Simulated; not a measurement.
# Straining BaSrCeSnO6 (F-43m): density functionals against G0W0, part 2 of 4

Wanted: gap changes of BaSrCeSnO6 (F-43m) under several strains (per length; ions relaxed at each).

A semilocal functional, HSE06 and G0W0, plane waves, PAW. Known limits of the many-body steps: not at the basis limit; f levels unsure; no spin polarisation; f levels unsure; no spin-orbit coupling.

So far. Step 3 (Unstrained: PBE): The gap is direct, at Γ. Step 4 (Unstrained: G0W0): The gap on the mesh goes from 2.26 eV to 4.76 eV, a correction of +2.50 eV, though a band edge has moved to another state. The program marks an edge row as in doubt.

In doubt: one-shot GW on d or f shells is unsure (step 8), so the values of those runs are not to be relied on.

## Step 5: Unstrained: HSE06

HSE06 mixes in a quarter of exact exchange at short range. Exchange couples all pairs of k points, which makes a full band path dear, so levels are read on the mesh and at chosen points.

This step: DFT, HSE06, plane waves, PAW; PAW set soft_1.

Contents of input.yaml:

```yaml
crystal:
  lattice:
    - [0.0, 4.3014619, 4.3014619]
    - [4.3014619, 0.0, 4.3014619]
    - [4.3014619, 4.3014619, 0.0]
  atoms:
    - { symbol: Ba, position: [0.25, 0.25, 0.25] }
    - { symbol: Sr, position: [0.75, 0.75, 0.75] }
    - { symbol: Ce, position: [0.0, 0.0, 0.0] }
    - { symbol: Sn, position: [0.5, 0.5, 0.5] }
    - { symbol: O, position: [0.7419914819, 0.2580085181, 0.2580085181] }
    - { symbol: O, position: [0.2580085181, 0.7419914819, 0.7419914819] }
    - { symbol: O, position: [0.7419914819, 0.7419914819, 0.2580085181] }
    - { symbol: O, position: [0.2580085181, 0.2580085181, 0.7419914819] }
    - { symbol: O, position: [0.2580085181, 0.7419914819, 0.2580085181] }
    - { symbol: O, position: [0.7419914819, 0.2580085181, 0.7419914819] }
kpoints:
  mp_grid: { grid: [4, 4, 4] }
  band_path:
    path:
      - [0.0, 0.0, 0.0]
      - [-0.5, -0.5, 0.0]
      - [-0.375, -0.375, 0.25]
      - [-0.375, 0.0, 0.375]
      - [0.0, 0.0, 0.5]
      - [-0.5, -0.25, 0.25]
    npoints: 1
hamiltonian:
  xc: hse06
  pseudopotentials: { kind: paw, paw: { folder: soft_1 } }
scf:
  occupations: { method: fixed }
  n_extra_bands: 7
output:
  eigenvalues: true
```

Command:

```sh
> dft run input.yaml --threads 2 --pin off --max-ram 92160MiB --backend cuda --events-out ev --progress --plain --runs-dir out --devices 1 --max-vram 13GiB
```

Numbers of over 12 decimals in the logs are rounded to 6 here.

Log:

```text
[...]
GPUs: using 1 of 1 available (devices: 1).
[...]
davidson cushion auto → on  (no smearing: the cushion is to keep the highest requested band from converging to the state above it; pin scf.eigensolver.cushion to override)
[...]
GPU FFT provider: cuFFT
GPU libraries: cuBLAS 13.8.2, cuFFT 12.4.0, cuSOLVER 12.3.4
Crystal: 10 atoms, lattice volume = 159.176 Å³
Basis set: ecut = 420 eV, 3119 PW (Γ)
Bands: 48, of which v1, the nominal top of the filled ones, is band 41 counted from 1 (40 counted from 0)
Symmetry: 24 space group operations
[...]
k-points: 8 of 64 (time reversal used)
[...]
GPU buffer pool allocated for 91125 grid points (all kernels)
[...]
SCF iter   1: F=—  HF=-25513.647838 eV  |F-HF|=—  |Δ(HF+E_count)|=         —  Δρ=1.19e-1  dr2=4.77e1  ethr=1.00e-1  ⟨swp⟩=3.8  Hψ=1145  notcnv=0
[...]
hybrid outer 2: dexx = +1.268e-5 eV, tail = 3.21e-7 eV, Δε = 5.80e-3 eV (about 1.97e-4 eV left of the loop's levels)
[...]
hybrid SCF converged: 2 outer / 12 inner (+10 warm-up), last move |dexx| = 1.27e-5 eV, tail = 3.21e-7 eV
Stability not checked: this state was not tested for a lower state beside it, because the functional holds exact exchange (a hybrid, or Hartree-Fock), whose exchange loop this test does not read (fock_operator; see scf.lower_state_search)
Free energy (F): -25523.895636 eV
Frozen-core exchange: fock
[...]
Internal energy: -25523.895636 eV  (E = F + TS)
E sigma→0 (E₀):  -25523.895636 eV
Fermi energy:    7.578370 eV
[...]
--- Band table (eV; the first three rows and the last of 8) ---
  k-point 0: bands = [... 37 lower, 6.7213, 7.5784, 7.5784, 7.5784, 11.8279, 12.0662, 12.0662, 12.0662, ... 3 higher]
  k-point 1: bands = [... 37 lower, 6.8456, 7.3842, 7.3842, 7.3981, 11.8325, 12.0145, 12.0414, 12.0414, ... 3 higher]
  k-point 2: bands = [... 37 lower, 6.9526, 7.0351, 7.4400, 7.4400, 11.8332, 11.8521, 12.0228, 12.0228, ... 3 higher]
  k-point 7: bands = [... 37 lower, 6.5989, 6.8600, 7.2247, 7.3078, 11.8409, 12.0172, 12.0395, 12.0409, ... 3 higher]
```

Run time: 45 s. Hardware: 1 × NVIDIA H100 80GB HBM3 (shared by 6 runs) with 2 threads of AMD EPYC 7R13 (Zen 3), shared host; peak memory 1.5 GiB; 64 s of CPU time.

Numbers from this step:

| Quantity | Value |
| --- | --- |
| gap | 4.250 eV |
| valence top at | Γ |
| conduction bottom at | Γ |
| least direct gap | 4.250 eV |
| exact-exchange fraction | 0.25 |

The gap stands +1.99 eV against PBE.

## Step 6: Hydrostatic +1.0 %: relaxing the ions

This step: DFT, PBE, plane waves, PAW; PAW set soft_1.

The cell differs from the one that the last finished run ended in (a 6.083 → 6.144 Å, b 6.083 → 6.144 Å, c 6.083 → 6.144 Å).

Edit input.yaml of step 5 so:

```diff
@@ -2,5 +2,5 @@
   lattice:
-    - [0.0, 4.3014619, 4.3014619]
-    - [4.3014619, 0.0, 4.3014619]
-    - [4.3014619, 4.3014619, 0.0]
+    - [0.0, 4.344476519, 4.344476519]
+    - [4.344476519, 0.0, 4.344476519]
+    - [4.344476519, 4.344476519, 0.0]
   atoms:
@@ -18,18 +18,8 @@
   mp_grid: { grid: [4, 4, 4] }
-  band_path:
-    path:
-      - [0.0, 0.0, 0.0]
-      - [-0.5, -0.5, 0.0]
-      - [-0.375, -0.375, 0.25]
-      - [-0.375, 0.0, 0.375]
-      - [0.0, 0.0, 0.5]
-      - [-0.5, -0.25, 0.25]
-    npoints: 1
 hamiltonian:
-  xc: hse06
+  xc: pbe
   pseudopotentials: { kind: paw, paw: { folder: soft_1 } }
 scf:
-  occupations: { method: fixed }
-  n_extra_bands: 7
-output:
-  eigenvalues: true
+  occupations: { method: fermi_dirac, width: 0.02 }
+relax:
+  f_tol: 0.01
```

Log:

```text
GPUs: using 1 of 1 available (devices: 1).
[...]
GPU FFT provider: cuFFT
GPU libraries: cuBLAS 13.8.2, cuFFT 12.4.0, cuSOLVER 12.3.4
Crystal: 10 atoms, lattice volume = 163.999 Å³
Basis set: ecut = 420 eV, 3143 PW (Γ), exchange–correlation on 90×90×90 points (8 copies of the dense FFT grid, shifted against one another)
Bands: 51, of which v1, the nominal top of the filled ones, is band 41 counted from 1 (40 counted from 0)
[...]
- { symbol: Sr, position: [0.750000, 0.750000, 0.750000] }
    - { symbol: Ce, position: [0, 0, 0] }
    - { symbol: Sn, position: [0.500000, 0.500000, 0.500000] }
    - { symbol: O, position: [0.742055, 0.257945, 0.257945] }
    - { symbol: O, position: [0.257945, 0.742055, 0.742055] }
    - { symbol: O, position: [0.742055, 0.742055, 0.257945] }
    - { symbol: O, position: [0.257945, 0.257945, 0.742055] }
    - { symbol: O, position: [0.257945, 0.742055, 0.257945] }
    - { symbol: O, position: [0.742055, 0.257945, 0.742055] }
[key lines of the parts left out:]
SCF converged after 6 iterations
Free energy (F): -25510.288780 eV
Fermi energy:    9.270268 eV
```

Run time: 12 s. Hardware: 1 × NVIDIA H100 80GB HBM3 (shared by 6 runs) with 2 threads; peak memory 1 GiB; 8.6 s of CPU time.

No atom moved by 0.005 Å in the relaxation.

## Step 7: Hydrostatic +1.0 %: PBE

Contents of input.yaml:

```yaml
crystal:
  lattice:
    - [0.0, 4.344476519, 4.344476519]
    - [4.344476519, 0.0, 4.344476519]
    - [4.344476519, 4.344476519, 0.0]
  atoms:
    - { symbol: Ba, position: [0.25, 0.25, 0.25] }
    - { symbol: Sr, position: [0.75, 0.75, 0.75] }
    - { symbol: Ce, position: [0.0, 0.0, 0.0] }
    - { symbol: Sn, position: [0.5, 0.5, 0.5] }
    - { symbol: O, position: [0.7420546555, 0.2579453445, 0.2579453445] }
    - { symbol: O, position: [0.2579453445, 0.7420546555, 0.7420546555] }
    - { symbol: O, position: [0.7420546555, 0.7420546555, 0.2579453445] }
    - { symbol: O, position: [0.2579453445, 0.2579453445, 0.7420546555] }
    - { symbol: O, position: [0.2579453445, 0.7420546555, 0.2579453445] }
    - { symbol: O, position: [0.7420546555, 0.2579453445, 0.7420546555] }
kpoints:
  mp_grid: { grid: [6, 6, 6] }
  band_path:
    path:
      - [0.0, 0.0, 0.0]
      - [-0.5, -0.5, 0.0]
      - [-0.375, -0.375, 0.25]
      - [-0.375, 0.0, 0.375]
      - [0.0, 0.0, 0.5]
      - [-0.5, -0.25, 0.25]
    npoints: 1
hamiltonian:
  xc: pbe
  pseudopotentials: { kind: paw, paw: { folder: soft_1 } }
scf:
  occupations: { method: fermi_dirac, width: 0.02 }
  n_extra_bands: 7
output:
  eigenvalues: true
  forces: true
  stress: true
```

Log:

```text
[...]
GPUs: using 1 of 1 available (devices: 1).
[...]
GPU FFT provider: cuFFT
GPU libraries: cuBLAS 13.8.2, cuFFT 12.4.0, cuSOLVER 12.3.4
Crystal: 10 atoms, lattice volume = 163.999 Å³
Basis set: ecut = 420 eV, 3143 PW (Γ), exchange–correlation on 90×90×90 points (8 copies of the dense FFT grid, shifted against one another)
[...]
k-point 0: bands = [... 37 lower, 7.4199, 8.2411, 8.2411, 8.2411, 10.3439, 10.6496, 10.6496, 10.6496, ... 3 higher]
  k-point 1: bands = [... 37 lower, 7.4406, 8.1408, 8.1408, 8.1648, 10.3459, 10.6365, 10.6365, 10.6628, ... 3 higher]
  k-point 2: bands = [... 37 lower, 7.5654, 7.9685, 7.9889, 7.9889, 10.3477, 10.6161, 10.6161, 10.6798, ... 3 higher]
  k-point 15: bands = [... 37 lower, 7.4165, 7.5048, 7.7549, 8.0885, 10.3523, 10.6024, 10.6152, 10.6390, ... 3 higher]
[key lines of the parts left out:]
SCF converged after 10 iterations
Free energy (F): -25510.288918 eV
Fermi energy:    9.262880 eV
P = ⅓ Tr σ = -3.9934 GPa (-39.934 kbar)
```

It took 12 s on 1 × NVIDIA H100 80GB HBM3 (shared by 6 runs) with 2 threads; peak memory 0.99 GiB; 5.8 s of CPU time.

This step gave:

```yaml
pressure: -3.993 GPa
gap: 2.103 eV
valence_top_at: Γ
conduction_bottom_at: Γ
least_direct_gap: 2.103 eV
```

The gap is direct, at Γ.

## Step 8: Hydrostatic +1.0 %: G0W0

This step: G0W0 on PBE, plane waves, PAW; PAW set soft_1.

input.yaml, the sections that differ from step 7:

```yaml
kpoints:
  mp_grid: { grid: [4, 4, 4] }
scf:
  occupations: { method: fixed }
gw:
  n_empty_bands: 598
  ecut_chi: 140
  qp_bands: [v3, c3]
  qp_kpoints: band_edges
  screening: { model: contour_deformation }
# crystal, hamiltonian: as in step 7
# output: removed
```

Log:

```text
GPUs: using 1 of 1 available (devices: 1).
[...]
GPU FFT provider: cuFFT
GPU libraries: cuBLAS 13.8.2, cuFFT 12.4.0, cuSOLVER 12.3.4
Crystal: 10 atoms, lattice volume = 163.999 Å³
Basis set: ecut = 420 eV, 3143 PW (Γ)
Bands: 51, of which v1, the nominal top of the filled ones, is band 41 counted from 1 (40 counted from 0)
Symmetry: 24 space group operations
[...]
k-points: 8 of 64 (time reversal used)
[...]
7    40      7.9136   -25.0986     4.5709   -19.9925  0.7140     7.3713     7.3784  root
     7    41      7.9810   -25.1864     4.5510   -20.1048  0.7152     7.4437     7.4505  root
     7    42     10.3533   -22.5484   -12.9390   -37.4598  0.5699    12.6978    12.3257  root ?
     7    43     10.6049   -23.4431   -12.1910   -37.5910  0.5732    12.9136    12.5617  root ?
     7    44     10.6286   -23.5447   -12.2230   -37.7173  0.5717    12.9351    12.5782  root ?
[key lines of the parts left out:]
SCF converged after 16 iterations
Free energy (F): -25510.288794 eV
Fermi energy:    8.241143 eV
```

Run time: 29 s. Hardware: 1 × NVIDIA H100 80GB HBM3 (shared by 6 runs) with 2 threads; peak memory 2 GiB.

Numbers from this step:

* bands summed: 639
* RPA ε∞ on this mesh (eigenvalues): 4.666, 4.666, 4.666
* plane waves in the screening matrix: 609
* G0W0 gap on the mesh: 4.590 eV
* k of the valence top: 0, 0, 0
* k of the conduction bottom: 0, 0, 0
* starting gap on the mesh: 2.103 eV
* least direct G0W0 gap on the computed points: 4.590 eV

The gap on the mesh goes from 2.10 eV to 4.59 eV, a correction of +2.49 eV. The program marks an edge row as in doubt. Between the two edge states, bare exchange in place of the xc potential would open the gap by 20.05 eV, and correlation takes back 17.56 eV.

## Step 9: Hydrostatic +1.0 %: HSE06

This step: DFT, HSE06, plane waves, PAW; PAW set soft_1.

Edit input.yaml of step 8 so:

```diff
@@ -18,4 +18,13 @@
   mp_grid: { grid: [4, 4, 4] }
+  band_path:
+    path:
+      - [0.0, 0.0, 0.0]
+      - [-0.5, -0.5, 0.0]
+      - [-0.375, -0.375, 0.25]
+      - [-0.375, 0.0, 0.375]
+      - [0.0, 0.0, 0.5]
+      - [-0.5, -0.25, 0.25]
+    npoints: 1
 hamiltonian:
-  xc: pbe
+  xc: hse06
   pseudopotentials: { kind: paw, paw: { folder: soft_1 } }
@@ -23,7 +32,4 @@
   occupations: { method: fixed }
-gw:
-  n_empty_bands: 598
-  ecut_chi: 140
-  qp_bands: [v3, c3]
-  qp_kpoints: band_edges
-  screening: { model: contour_deformation }
+  n_extra_bands: 7
+output:
+  eigenvalues: true
```

Log:

```text
[...]
GPUs: using 1 of 1 available (devices: 1).
[...]
GPU FFT provider: cuFFT
GPU libraries: cuBLAS 13.8.2, cuFFT 12.4.0, cuSOLVER 12.3.4
Crystal: 10 atoms, lattice volume = 163.999 Å³
Basis set: ecut = 420 eV, 3143 PW (Γ)
Bands: 48, of which v1, the nominal top of the filled ones, is band 41 counted from 1 (40 counted from 0)
Symmetry: 24 space group operations
[...]
k-points: 8 of 64 (time reversal used)
[...]
Fermi energy:    7.227327 eV
[...]
--- Band table (eV; the first three rows and the last of 8) ---
  k-point 0: bands = [... 37 lower, 6.3826, 7.2273, 7.2273, 7.2273, 11.2694, 11.4897, 11.4897, 11.4897, ... 3 higher]
  k-point 1: bands = [... 37 lower, 6.4830, 7.0241, 7.0241, 7.0546, 11.2738, 11.4242, 11.4665, 11.4665, ... 3 higher]
  k-point 2: bands = [... 37 lower, 6.6271, 6.7066, 7.0005, 7.0005, 11.2653, 11.2751, 11.4488, 11.4488, ... 3 higher]
  k-point 7: bands = [... 37 lower, 6.2541, 6.4441, 6.8665, 6.9436, 11.2816, 11.4436, 11.4631, 11.4645, ... 3 higher]
[key lines of the parts left out:]
Free energy (F): -25523.679833 eV
```

Wall time 37 s (1 × NVIDIA H100 80GB HBM3 (shared by 6 runs) with 2 threads); peak memory 1.5 GiB; 63 s of CPU time.

This step gave:

| Quantity | Value |
| --- | --- |
| gap | 4.038 eV |
| valence top at | Γ |
| conduction bottom at | L |
| least direct gap | 4.042 eV |

The gap stands +1.94 eV against PBE, and the conduction bottom moves to (0.000, 0.000, 0.500).

## Step 10: Hydrostatic -4.0 %: relaxing the ions

This step: DFT, PBE, plane waves, PAW; PAW set soft_1.

The cell differs from the one that the last finished run ended in (a 6.144 → 5.840 Å, b 6.144 → 5.840 Å, c 6.144 → 5.840 Å).

Contents of input.yaml:

```yaml
crystal:
  lattice:
    - [0.0, 4.129403424, 4.129403424]
    - [4.129403424, 0.0, 4.129403424]
    - [4.129403424, 4.129403424, 0.0]
  atoms:
    - { symbol: Ba, position: [0.25, 0.25, 0.25] }
    - { symbol: Sr, position: [0.75, 0.75, 0.75] }
    - { symbol: Ce, position: [0.0, 0.0, 0.0] }
    - { symbol: Sn, position: [0.5, 0.5, 0.5] }
    - { symbol: O, position: [0.7419914819, 0.2580085181, 0.2580085181] }
    - { symbol: O, position: [0.2580085181, 0.7419914819, 0.7419914819] }
    - { symbol: O, position: [0.7419914819, 0.7419914819, 0.2580085181] }
    - { symbol: O, position: [0.2580085181, 0.2580085181, 0.7419914819] }
    - { symbol: O, position: [0.2580085181, 0.7419914819, 0.2580085181] }
    - { symbol: O, position: [0.7419914819, 0.2580085181, 0.7419914819] }
kpoints:
  mp_grid: { grid: [4, 4, 4] }
hamiltonian:
  xc: pbe
  pseudopotentials: { kind: paw, paw: { folder: soft_1 } }
scf:
  occupations: { method: fermi_dirac, width: 0.02 }
relax:
  f_tol: 0.01
```

Log:

```text
GPUs: using 1 of 1 available (devices: 1).
[...]
GPU FFT provider: cuFFT
GPU libraries: cuBLAS 13.8.2, cuFFT 12.4.0, cuSOLVER 12.3.4
Crystal: 10 atoms, lattice volume = 140.829 Å³
Basis set: ecut = 420 eV, 2733 PW (Γ), exchange–correlation on 80×80×80 points (8 copies of the dense FFT grid, shifted against one another)
Bands: 51, of which v1, the nominal top of the filled ones, is band 41 counted from 1 (40 counted from 0)
[...]
- { symbol: Ba, position: [0.25, 0.25, 0.25] }
    - { symbol: Sr, position: [0.75, 0.75, 0.75] }
    - { symbol: Ce, position: [0, 0, 0] }
    - { symbol: Sn, position: [0.5, 0.5, 0.5] }
    - { symbol: O, position: [0.741834, 0.258166, 0.258166] }
    - { symbol: O, position: [0.258166, 0.741834, 0.741834] }
    - { symbol: O, position: [0.741834, 0.741834, 0.258166] }
    - { symbol: O, position: [0.258166, 0.258166, 0.741834] }
    - { symbol: O, position: [0.258166, 0.741834, 0.258166] }
    - { symbol: O, position: [0.741834, 0.258166, 0.741834] }
[key lines of the parts left out:]
SCF converged after 6 iterations
Free energy (F): -25509.400416 eV
Fermi energy:    11.847497 eV
```

Run time: 9.8 s. Hardware: 1 × NVIDIA H100 80GB HBM3 (shared by 6 runs) with 2 threads; peak memory 1 GiB.

No atom moved by 0.005 Å in the relaxation.

## Step 11: Hydrostatic -4.0 %: PBE

Contents of input.yaml:

```yaml
crystal:
  lattice:
    - [0.0, 4.129403424, 4.129403424]
    - [4.129403424, 0.0, 4.129403424]
    - [4.129403424, 4.129403424, 0.0]
  atoms:
    - { symbol: Ba, position: [0.25, 0.25, 0.25] }
    - { symbol: Sr, position: [0.75, 0.75, 0.75] }
    - { symbol: Ce, position: [0.0, 0.0, 0.0] }
    - { symbol: Sn, position: [0.5, 0.5, 0.5] }
    - { symbol: O, position: [0.7418343573, 0.2581656427, 0.2581656427] }
    - { symbol: O, position: [0.2581656427, 0.7418343573, 0.7418343573] }
    - { symbol: O, position: [0.7418343573, 0.7418343573, 0.2581656427] }
    - { symbol: O, position: [0.2581656427, 0.2581656427, 0.7418343573] }
    - { symbol: O, position: [0.2581656427, 0.7418343573, 0.2581656427] }
    - { symbol: O, position: [0.7418343573, 0.2581656427, 0.7418343573] }
kpoints:
  mp_grid: { grid: [6, 6, 6] }
  band_path:
    path:
      - [0.0, 0.0, 0.0]
      - [-0.5, -0.5, 0.0]
      - [-0.375, -0.375, 0.25]
      - [-0.375, 0.0, 0.375]
      - [0.0, 0.0, 0.5]
      - [-0.5, -0.25, 0.25]
    npoints: 1
hamiltonian:
  xc: pbe
  pseudopotentials: { kind: paw, paw: { folder: soft_1 } }
scf:
  occupations: { method: fermi_dirac, width: 0.02 }
  n_extra_bands: 7
output:
  eigenvalues: true
  forces: true
  stress: true
```

Log:

```text
[...]
GPUs: using 1 of 1 available (devices: 1).
[...]
GPU FFT provider: cuFFT
GPU libraries: cuBLAS 13.8.2, cuFFT 12.4.0, cuSOLVER 12.3.4
Crystal: 10 atoms, lattice volume = 140.829 Å³
Basis set: ecut = 420 eV, 2733 PW (Γ), exchange–correlation on 80×80×80 points (8 copies of the dense FFT grid, shifted against one another)
[...]
k-point 0: bands = [... 37 lower, 9.3344, 10.1849, 10.1849, 10.1849, 13.1967, 13.5776, 13.5776, 13.5776, ... 3 higher]
  k-point 1: bands = [... 37 lower, 9.4339, 10.0899, 10.1130, 10.1130, 13.1988, 13.5604, 13.5604, 13.5949, ... 3 higher]
  k-point 2: bands = [... 37 lower, 9.5607, 9.8451, 10.3042, 10.3042, 13.1991, 13.5357, 13.5357, 13.6280, ... 3 higher]
  k-point 15: bands = [... 37 lower, 9.4433, 9.8253, 9.8982, 10.1153, 13.2063, 13.5178, 13.5369, 13.5697, ... 3 higher]
[key lines of the parts left out:]
SCF converged after 10 iterations
Free energy (F): -25509.400865 eV
Fermi energy:    11.840137 eV
P = ⅓ Tr σ = 19.3979 GPa (193.979 kbar)
```

The job ended after 6.5 s (1 × NVIDIA H100 80GB HBM3 (shared by 6 runs) with 2 threads; peak memory 0.97 GiB).

This step gave:

```
pressure             : 19.40 GPa
gap                  : 2.678 eV
valence top at       : L
conduction bottom at : Γ
least direct gap     : 2.679 eV
```

The gap is indirect, with the least direct gap 0.001 eV higher. The pressure of 19 GPa says that this functional would expand the cell; it is kept.

[end of part 2 of 4]

[Paths, hosts, dates, memory and timing lines, banners, echoed tables and standing remarks are left out of the program output.]

[Logs are printed without paths, hosts, clocks, repeated set-up lines and the standing remarks that a program may print on its own settings, such as how far it seeks lower states.]

[Runs of the session that timed out or met a known fault of the program may be left out.]

[Cells called generated may have been cut or substituted from an entry of the Crystallography Open Database or the Materials Project.]

[Hosts, paths, dates, database ids (printed as entryN), source tags and the programs' standing remarks are cut or masked in the printed files.]
